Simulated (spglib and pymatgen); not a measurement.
Simulated powder pattern, Cu Kα1, λ = 1.54056 Å (kinematic, ideal powder, no thermal factors, no anomalous dispersion; the 14 strongest lines at most, above 1 %, up to 2θ = 90°):

| 2θ (°) | I/Imax (%) |
|---|---|
| 16.57 | 44 |
| 21.58 | 28 |
| 29.34 | 100 |
| 29.38 | 45 |
| 29.57 | 12 |
| 29.58 | 49 |
| 48.50 | 22 |
| 48.87 | 20 |
| 48.99 | 40 |
| 49.25 | 41 |
| 57.84 | 13 |
| 57.91 | 14 |
| 58.64 | 13 |
| 71.31 | 12 |

Q: To which candidate does the pattern belong?
A. Ti3Ga, I4/mmm (No. 139), a = b = 3.9040 Å, c = 8.5273 Å, α = β = γ = 90.00°
B. Ga2S3, Cc (No. 9), a = 6.4164 Å, b = 11.2523 Å, c = 6.3736 Å, α = γ = 90.00°, β = 108.76°
C. MoS2, P-3m1 (No. 164), a = b = 3.1845 Å, c = 21.6705 Å, α = β = 90.00°, γ = 120.00°
D. Ga2Se3, Imm2 (No. 44), a = 3.8575 Å, b = 11.6674 Å, c = 5.6235 Å, α = β = γ = 90.00°

A: B, Ga2S3, Cc (No. 9), a = 6.4164 Å, b = 11.2523 Å, c = 6.3736 Å, α = γ = 90.00°, β = 108.76°

Other candidates: MoS2, DFT-relaxed, Materials Project mp-1023939; Ti3Ga, DFT-relaxed, Materials Project mp-972069; Ga2Se3, DFT-relaxed, Materials Project mp-1224809.

The structure is the DFT-relaxed one (GGA, GGA+U or r2SCAN) of Materials Project entry mp-32616. Analysis: spglib and pymatgen, 0.01 Å.
